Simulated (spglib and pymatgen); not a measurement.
**CaGa₂ structure problem**

Consider the following.

```xyz
6
Lattice="4.4433 0.0000 0.0000 -2.2216 3.8480 0.0000 0.0000 0.0000 7.3877" Properties=species:S:1:pos:R:3 pbc="T T T"
Ca     0.0000     0.0000     1.8469
Ca     0.0000     0.0000     5.5407
Ga     0.0000     2.5653     0.3142
Ga     2.2216     1.2827     7.0735
Ga     2.2216     1.2827     4.0080
Ga     0.0000     2.5653     3.3796
```

### Question
Find the space group, the conventional cell and the occupied Wyckoff positions.

### Answer
Hexagonal, point group 6/mmm, Pearson symbol hP6; the primitive cell holds 6 atoms. Sites, in one of the equivalent choices of origin:

Space group P6₃/mmc (No. 194); a = b = 4.443 Å, c = 7.388 Å, α = β = 90.00°, γ = 120.00°

```csv
atom,site,symmetry,x,y,z
Ca,2b,-6m2,0.0000,0.0000,0.2500
Ga,4f,3m.,0.3333,0.6667,0.0425
```

Structure: Materials Project mp-11284, relaxed with DFT. Analysis: spglib and pymatgen, 0.01 Å.
